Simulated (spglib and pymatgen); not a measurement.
**La2Co2I in P6₃/mmc**

Space group P6₃/mmc (No. 194); a = b = 4.0363 Å, c = 17.9319 Å, α = β = 90.00°, γ = 120.00°

| atom | site | symmetry | x | y | z |
|---|---|---|---|---|---|
| La | 4e | 3m. | 0.0000 | 0.0000 | 0.1035 |
| Co | 4f | 3m. | 0.6667 | 0.3333 | 0.0002 |
| I | 2c | -6m2 | 0.3333 | 0.6667 | 0.2500 |

Q: Do the factor-group analysis of the Γ-point phonons.

A: Point group 6/mmm, 10 atoms in the primitive cell, 30 modes. Γ = 2A1g + 3B1g + 2E1g + 3E2g + 3A2u + 2B2u + 3E1u + 2E2u. Acoustic: A2u + E1u. IR active: 2A2u + 2E1u. Raman active: 2A1g + 2E1g + 3E2g. Silent: 3B1g + 2B2u + 2E2u. (Labels as in phonopy's character tables, standard setting.)

The structure is the DFT-relaxed one (GGA, GGA+U or r2SCAN) of Materials Project entry mp-1205615. Worked out with spglib and pymatgen to 0.01 Å.
